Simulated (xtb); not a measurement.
C2Br2ClF, SMILES BrC(=C(F)Cl)Br. All values are semi-empirical tight-binding results from xtb (GFN2-xTB unless named), good for trends rather than for accurate numbers. Coordinates come from a GFN2-xTB optimisation. This is a generated structure with no PubChem entry under its InChIKey; it may be hypothetical.

- point group as xtb finds it: Cs
- orbital gap: 3.69 eV
- zero-point energy: 9.0 kcal/mol
- G − E(el) at 298.15 K (modified RRHO): -12.7 kcal/mol
- static polarisability (D4 model): 79.5 bohr³
- solvation energy, GFN2-xTB/ALPB(water): 0.5 kcal/mol
- solvation energy, GFN2-xTB/ALPB(acetonitrile): -4.6 kcal/mol
